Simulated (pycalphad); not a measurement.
# Freezing of Al-Sn-Zn alloys with rising Zn

CALPHAD calculation (pycalphad, COST 507 light-alloy database (1999)), 1 atm. The data set is of 1999 and partly superseded. Phase fractions are per mole of atoms.

Scheil-Gulliver runs (no diffusion in the solid, steps of 2 K) beside full equilibrium.

| alloy | liquidus (K) | Scheil, half solid (K) | Scheil, 80 % solid (K) | Scheil, invariant end (K) | liquid left at that end | equilibrium solidus (K) |
|---|---|---|---|---|---|---|
| Al-23.98Sn-0.5897Zn (wt.%) | 898 | 879 | 858 | 471 | 0.01 | 500 |
| Al-23.9Sn-1.175Zn (wt.%) | 897 | 877 | 855 | 471 | 0.02 | 498 |
| Al-23.82Sn-1.757Zn (wt.%) | 896 | 876 | 852 | 471 | 0.03 | 496 |
| Al-23.58Sn-3.478Zn (wt.%) | 893 | 872 | 843 | 471 | 0.06 | 489 |
